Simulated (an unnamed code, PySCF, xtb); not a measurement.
Gas-phase reaction in SMILES: C[SiH2]N[SiH](C)C → C[SiH2][SiH2]N(C)C
Geometries: B3LYP-D3(BJ)/def2-TZVP minima from the unnamed code, one conformer each, not searched for the lowest. Frequencies are from the unnamed code or PySCF.

Quantity: isomerisation energy (enthalpy at 298 K, with B3LYP-D3(BJ) rigid-rotor harmonic-oscillator terms), in kcal/mol. Cores are frozen in the correlated levels unless marked. No spin-orbit coupling. Non-relativistic. CBS(X,Y): correlation extrapolated as X^-3; Hartree-Fock from the larger set. [CCSD(T)-MP2]/basis is that difference in the basis named.

```
level      program  isomerisation energy (kcal/mol)
---------  -------  -------------------------------
GFN1-xTB       xtb                             43.0
HF/6-31G*  unnamed                             47.8
```

### Question
Estimate the value at RI-MP2/CBS(aug-cc-pV(T+d)Z,aug-cc-pV(Q+d)Z)+[CCSD(T)-MP2]/aug-cc-pV(T+d)Z as computed with the unnamed code.

### Answer
54.7 kcal/mol, so HF/6-31G* differs from it by -6.9 kcal/mol.
